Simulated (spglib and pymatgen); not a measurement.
Space group P6₃/mmc (No. 194); a = b = 5.496 Å, c = 4.342 Å, α = β = 90.00°, γ = 120.00°

| atom | site | symmetry | x | y | z |
|---|---|---|---|---|---|
| Tc | 6h | mm2 | 0.1603 | 0.3206 | 0.2500 |
| Ir | 2d | -6m2 | 0.6667 | 0.3333 | 0.2500 |

**Question.** Generate every atomic position in the conventional cell.

**Answer.** 8 atoms, in fractional coordinates:

```json
[
 {"atom": "Tc", "x": "0.1603", "y": "0.3206", "z": "0.2500"},
 {"atom": "Tc", "x": "0.1603", "y": "0.8397", "z": "0.2500"},
 {"atom": "Tc", "x": "0.3206", "y": "0.1603", "z": "0.7500"},
 {"atom": "Tc", "x": "0.6794", "y": "0.8397", "z": "0.2500"},
 {"atom": "Tc", "x": "0.8397", "y": "0.1603", "z": "0.7500"},
 {"atom": "Tc", "x": "0.8397", "y": "0.6794", "z": "0.7500"},
 {"atom": "Ir", "x": "0.3333", "y": "0.6667", "z": "0.7500"},
 {"atom": "Ir", "x": "0.6667", "y": "0.3333", "z": "0.2500"}
]
```

The structure is the DFT-relaxed one (GGA, GGA+U or r2SCAN) of Materials Project entry mp-862770. By spglib and pymatgen, symprec 0.01 Å.
